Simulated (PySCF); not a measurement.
Gas-phase reaction: CH2FCF3 + 2 F ⇌ 2 H + C2F6

Energies from PySCF, thermal terms from the rigid-rotor harmonic-oscillator model, ideal gas at 1 bar. † marks an energy on the PBE0/def2-TZVP geometry and frequencies; other levels use their own. MP2 and CCSD(T) freeze the core. 6-31G* has spherical d functions here. Open shells (unrestricted): F (multiplicity 2), H (multiplicity 2); the rest are closed-shell singlets. Spin-orbit splitting is ignored; it lowers the true energy and changes the entropy of F. B3LYP is the form with VWN-RPA correlation. MP2 isn't extrapolated to the basis-set limit. CCSD(T) isn't extrapolated to the basis-set limit.

```
level               ΔH°(298 K), kJ
------------------  --------------
B3LYP/6-31G*                  -181
B3LYP/def2-TZVP†              -139
CCSD(T)/def2-SVP†       (withheld)
HF/6-31G*                      -26
HF/def2-TZVP†                   -4
M06-2X/def2-TZVP†       (withheld)
MP2/def2-TZVPP†               -213
PBE0/def2-TZVP          (withheld)
ωB97M-V/def2-TZVP†      (withheld)
ωB97X-V/def2-TZVP†            -171
```

### Question
What belongs in the gaps?

### Answer

- CCSD(T)/def2-SVP†, ΔH°(298 K), kJ: -154
- M06-2X/def2-TZVP†, ΔH°(298 K), kJ: -174
- PBE0/def2-TZVP, ΔH°(298 K), kJ: -170
- ωB97M-V/def2-TZVP†, ΔH°(298 K), kJ: -171
